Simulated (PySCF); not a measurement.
Gas-phase reaction: 2 H3SiSiCl3 + SiH4 = 5 SiH2Cl + Cl

Method: PySCF energies (xtb for GFN2) plus ideal-gas RRHO corrections (1 bar). † marks an energy on the PBE0/def2-TZVP geometry and frequencies; other levels use their own. MP2 freezes the core. 6-31G* has spherical d functions here. Open shells (unrestricted): SiH2Cl (multiplicity 2), Cl (multiplicity 2, electronic degeneracy 6); the rest are closed-shell singlets. GFN2 has no spin-polarisation term. Spin-orbit splitting is ignored; it lowers the true energy and changes the entropy of Cl. H3SiSiCl3, SiH2Cl: computed as isolated molecules; such fragments, hydroxides, amides, oligomers or adducts are transient or little studied in the gas. MP2 isn't extrapolated to the basis-set limit; its ΔH°(298 K) is 1079.8 kJ in def2-SVP and 1136.8 kJ in def2-TZVPP. The harmonic model lacks anharmonicity and excited electronic states, which grow with temperature; levels with a mode under 35 cm⁻¹ are left out. Internal rotation in H3SiSiCl3 is treated as a harmonic vibration of one conformer, which makes the entropy rough.

```json
[
 {"level": "GFN2-xTB", "ΔE electronic, kJ": "1021", "ΔH°(298 K), kJ": "1003", "ΔS°(298 K), J/K": "492", "ΔG°(2500 K), kJ": "-135"},
 {"level": "HF/6-31G*", "ΔE electronic, kJ": "820", "ΔH°(298 K), kJ": "798", "ΔS°(298 K), J/K": "534", "ΔG°(2500 K), kJ": "-447"},
 {"level": "MP2/def2-TZVPP†", "ΔE electronic, kJ": "1159", "ΔH°(298 K), kJ": "1137", "ΔS°(298 K), J/K": "521", "ΔG°(2500 K), kJ": "-76"},
 {"level": "PBE0/def2-QZVP†", "ΔE electronic, kJ": "1091", "ΔH°(298 K), kJ": "1069", "ΔS°(298 K), J/K": "521", "ΔG°(2500 K), kJ": "-143"},
 {"level": "PBE0/def2-TZVP", "ΔE electronic, kJ": "1096", "ΔH°(298 K), kJ": "1074", "ΔS°(298 K), J/K": "521", "ΔG°(2500 K), kJ": "-138"},
 {"level": "ωB97X-V/def2-TZVP†", "ΔE electronic, kJ": "1169", "ΔH°(298 K), kJ": "1147", "ΔS°(298 K), J/K": "521", "ΔG°(2500 K), kJ": "-66"}
]
```
ΔH° is lowest at HF/6-31G* and highest at ωB97X-V/def2-TZVP†. No reference value is set beside these.
